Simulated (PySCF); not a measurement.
C₄H₂O₄, SMILES c1(c(c(c1=O)O)O)=O.

Geometry optimised at B3LYP-D3(BJ)/def2-SVP. One conformer was computed; it need not be the lowest.

These are PBE/def2-TZVP (PySCF) values and carry that method's errors.

Symmetry labels are those of the subgroup Cs that the program uses (full group Cs).

### Question
List the valence orbital energies around the gap with their symmetry. (Estimate from the structure and the level; the computed values follow.)

### Answer

| orbital | symmetry | energy (eV) |
|---|---|---|
| HOMO−7 | A" | -10.55 |
| HOMO−6 | A' | -10.38 |
| HOMO−5 | A" | -10.20 |
| HOMO−4 | A' | -9.98 |
| HOMO−3 | A" | -9.28 |
| HOMO−2 | A' | -7.44 |
| HOMO−1 | A" | -6.60 |
| HOMO | A' | -5.53 |
| LUMO | A" | -2.41 |
| LUMO+1 | A" | -2.30 |
| LUMO+2 | A' | -1.30 |
| LUMO+3 | A' | -0.24 |
